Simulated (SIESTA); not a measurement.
A self-consistent single point of BAs (Imm2, 2 atoms in the cell) with SIESTA.

Computed with GGA PBE, numerical atomic orbitals DZP, PseudoDojo PBE standard norm-conserving potentials (rewritten from UPF to PSML) (SIESTA).

The change in words: 1 x 1 x 1 supercell, one B atom moved by 0.02 angstrom along z. Reference geometry:
```
BAs
1.0
    0.00000     2.38283     2.38283
    2.38283     0.00000     2.38283
    2.38283     2.38283     0.00000
B As
1 1
Direct
  0.00000   0.00000   0.00000
  0.25000   0.25000   0.25000
```

Reference input (self-consistent single point, DFT, GGA PBE, numerical atomic orbitals DZP, PseudoDojo PBE standard norm-conserving potentials (rewritten from UPF to PSML)): XC.functional = GGA; XC.authors = PBE; potentials = PseudoDojo PBE standard; PAO.BasisSize = DZP; PAO.EnergyShift = 0.005 Ry; MeshCutoff = 300 Ry; kgrid.MonkhorstPack = 4 4 4; OccupationFunction = FD; ElectronicTemperature = 232.09 K; MaxSCFIterations = 150; SCF.Mixer.Method = Pulay; SCF.Mixer.Weight = 0.2. This run's input differs from it in these lines:

```diff
@@ -18,3 +18,3 @@
 %block AtomicCoordinatesAndAtomicSpecies
-     0.000000000    0.000000000    0.000000000  1
+     0.000000000    0.000000000    0.020001475  1
      1.191415000    1.191415000    1.191415000  2
```

Output (repeated stretches shortened):

```
        iscf     Eharris(eV)        E_KS(eV)     FreeEng(eV)     dDmax    Ef(eV) dHmax(eV)
   scf:    1    -2958.253914    -2964.462712    -2964.462712  1.777531 -4.348839  2.946300
   scf:    2    -2965.462369    -2965.012488    -2965.012488  0.089385 -4.017613  1.536863
   scf:    3    -2965.305679    -2965.219166    -2965.219166  0.097278 -3.742465  0.187584
   scf:    4    -2965.218891    -2965.219266    -2965.219266  0.027744 -3.725119  0.116715
   scf:    5    -2965.220536    -2965.219981    -2965.219981  0.004608 -3.713021  0.044054
   scf:    6    -2965.220190    -2965.220122    -2965.220122  0.003012 -3.727115  0.000789
   scf:    7    -2965.220122    -2965.220122    -2965.220122  0.000039 -3.727525  0.000530
   scf:    8    -2965.220122    -2965.220122    -2965.220122  0.000045 -3.727810  0.000050
   scf:    9    -2965.220122    -2965.220122    -2965.220122  0.000008 -3.727780  0.000015
SCF Convergence by DM+H criterion
max |DM_out - DM_in|         :     0.0000083715
max |H_out - H_in|      (eV) :     0.0000151729
SCF cycle converged after 9 iterations

Using DM_out to compute the final energy and forces

siesta: E_KS(eV) =            -2965.2201

siesta: E_KS - E_eggbox =     -2965.2201

siesta: Atomic forces (eV/Ang):
     1    0.001843    0.001843   -0.364693
     2   -0.001808   -0.001808    0.364727
   Tot    0.000035    0.000035    0.000034
   Max    0.364727
   Res    0.210571    sqrt( Sum f_i^2 / 3N )
   Max    0.364727    constrained

Stress tensor Voigt[x,y,z,yz,xz,xy] (kbar):      -84.47      -84.47      -83.82       -1.78       -1.78      -11.34
(Free)E + p*V (eV/cell)    -2963.7972
Target enthalpy (eV/cell)    -2965.2201

siesta: Program's energy decomposition (eV):
siesta: FreeEng =     -2965.220122

   [... lines left out ...]
siesta:    -0.052720   -0.007079   -0.001113
siesta:    -0.007079   -0.052720   -0.001113
siesta:    -0.001113   -0.001113   -0.052318

siesta: Cell volume =         27.058840 Ang**3

siesta: Pressure (static):
siesta:                Solid            Molecule  Units
siesta:           0.00057273          0.00051599  Ry/Bohr**3
siesta:           0.05258571          0.04737637  eV/Ang**3
siesta:          84.25160069         75.90531637  kBar
```

The run converged in 9 iterations. Against the reference run the free energy goes up by 1.8 meV/atom, the pressure moves little (8.37 to 8.43 GPa), the largest force goes from 0.003 to 0.365 eV/Å and the gap on the mesh goes from 1.707 to 1.524 eV.

The starting cell has typed, rounded lattice constants, without a prior relaxation at this level. Its lattice was rescaled by up to half a per cent. For this run, on top of that: 1 x 1 x 1 supercell, one B atom moved by 0.02 angstrom along z. Values carry the incompleteness of an atom-centred basis. With a pressure of about 8 GPa the cell is away from its equilibrium volume at this level.
